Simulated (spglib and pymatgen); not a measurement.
Space group P-62m (No. 189); a = b = 7.510 Å, c = 4.247 Å, α = β = 90.00°, γ = 120.00°

```csv
atom,site,symmetry,x,y,z
La,3f,m2m,0.0000,0.5838,0.0000
Sn,3g,m2m,0.7547,0.7547,0.5000
Rh,2d,-6..,0.3333,0.6667,0.5000
Rh,1a,-62m,0.0000,0.0000,0.0000
```

**Question.** List the spots of the zero-order Laue zone for the beam along [101].

**Answer.** one of each Friedel pair, out to 0.71 1/Å (kinematic intensities, thin crystal, no double diffraction; above 0.5 % of the strongest):

```json
[
 {"hkl": "020", "g (1/Å)": "0.308", "d (Å)": "3.252", "I (%)": "14"},
 {"hkl": "1 1 -1", "g (1/Å)": "0.355", "d (Å)": "2.813", "I (%)": "100"},
 {"hkl": "1 -2 -1", "g (1/Å)": "0.355", "d (Å)": "2.813", "I (%)": "100"},
 {"hkl": "030", "g (1/Å)": "0.461", "d (Å)": "2.168", "I (%)": "76"},
 {"hkl": "1 2 -1", "g (1/Å)": "0.470", "d (Å)": "2.127", "I (%)": "20"},
 {"hkl": "1 -3 -1", "g (1/Å)": "0.470", "d (Å)": "2.127", "I (%)": "20"},
 {"hkl": "2 -1 -2", "g (1/Å)": "0.541", "d (Å)": "1.848", "I (%)": "0.6"},
 {"hkl": "2 0 -2", "g (1/Å)": "0.562", "d (Å)": "1.778", "I (%)": "4.1"},
 {"hkl": "2 -2 -2", "g (1/Å)": "0.562", "d (Å)": "1.778", "I (%)": "4.1"},
 {"hkl": "1 3 -1", "g (1/Å)": "0.602", "d (Å)": "1.660", "I (%)": "17"},
 {"hkl": "1 -4 -1", "g (1/Å)": "0.602", "d (Å)": "1.660", "I (%)": "17"},
 {"hkl": "040", "g (1/Å)": "0.615", "d (Å)": "1.626", "I (%)": "17"},
 {"hkl": "2 1 -2", "g (1/Å)": "0.622", "d (Å)": "1.607", "I (%)": "29"},
 {"hkl": "2 -3 -2", "g (1/Å)": "0.622", "d (Å)": "1.607", "I (%)": "29"},
 {"hkl": "2 2 -2", "g (1/Å)": "0.711", "d (Å)": "1.407", "I (%)": "10"},
 {"hkl": "2 -4 -2", "g (1/Å)": "0.711", "d (Å)": "1.407", "I (%)": "10"}
]
```

The structure is the DFT-relaxed one (GGA, GGA+U or r2SCAN) of Materials Project entry mp-12378. By spglib and pymatgen, symprec 0.01 Å.
